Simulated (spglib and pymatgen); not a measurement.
KLiBeF₄: one structure

Input:

```
KLiBeF4
1.0
    5.01477     0.00000     0.00000
   -2.50738     4.34292     0.00000
    0.00000     0.00000     8.57053
K Li Be F
2 2 2 8
Direct
  0.00000   0.00000   0.99806
  0.00000   0.00000   0.49806
  0.33333   0.66667   0.80268
  0.66667   0.33333   0.30268
  0.66667   0.33333   0.69569
  0.33333   0.66667   0.19569
  0.66550   0.03892   0.75168
  0.62658   0.66550   0.25168
  0.96108   0.62658   0.75168
  0.33450   0.96108   0.25168
  0.37342   0.33450   0.75168
  0.03892   0.37342   0.25168
  0.66667   0.33333   0.51454
  0.33333   0.66667   0.01454
```

Question: What is the symmetry of this crystal? Give space group, standard cell and sites.

Answer: Hexagonal, point group 6, Pearson symbol hP14; the primitive cell holds 14 atoms. Sites, in one of the equivalent choices of origin:

Space group P6₃ (No. 173); a = b = 5.0148 Å, c = 8.5705 Å, α = β = 90.00°, γ = 120.00°

```tsv
atom	site	symmetry	x	y	z
K	2a	3..	0.0000	0.0000	0.4981
Li	2b	3..	0.6667	0.3333	0.3027
Be	2b	3..	0.3333	0.6667	0.1957
F	6c	1	0.0389	0.3734	0.2517
F	2b	3..	0.3333	0.6667	0.0145
```

The structure is the DFT-relaxed one (GGA, GGA+U or r2SCAN) of Materials Project entry mp-6253. Worked out with spglib and pymatgen to 0.01 Å.
